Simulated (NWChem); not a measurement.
## Plane-wave run on BeSe (space group F-43m)

```yaml
crystal:
  lattice:
    - [0.00000, 2.58397, 2.58397]
    - [2.58397, 0.00000, 2.58397]
    - [2.58397, 2.58397, 0.00000]
  atoms:
    - { symbol: Be, position: [0.00000, 0.00000, 0.00000] }
    - { symbol: Se, position: [0.25000, 0.25000, 0.25000] }
```

The numbers come from NWChem runs, not from measurements. Origin of the cell: Materials Project cell, not relaxed here.

Norm-conserving pseudopotentials with valence charges Be 2, Se 6, fixed occupations, no spin-orbit coupling, density cut at twice the wavefunction cutoff.

The filled d shells of Se are in the core.

At a cutoff of 30 Ha and the same cell, LDA (Vosko), Troullier-Martins gives an indirect gap along this path of 2.40 eV from Γ to X (smallest direct gap on this path 4.11 eV). What does revPBE, Troullier-Martins give?

It gives an indirect gap along this path of 2.68 eV from Γ to X (smallest direct gap on this path 4.43 eV).
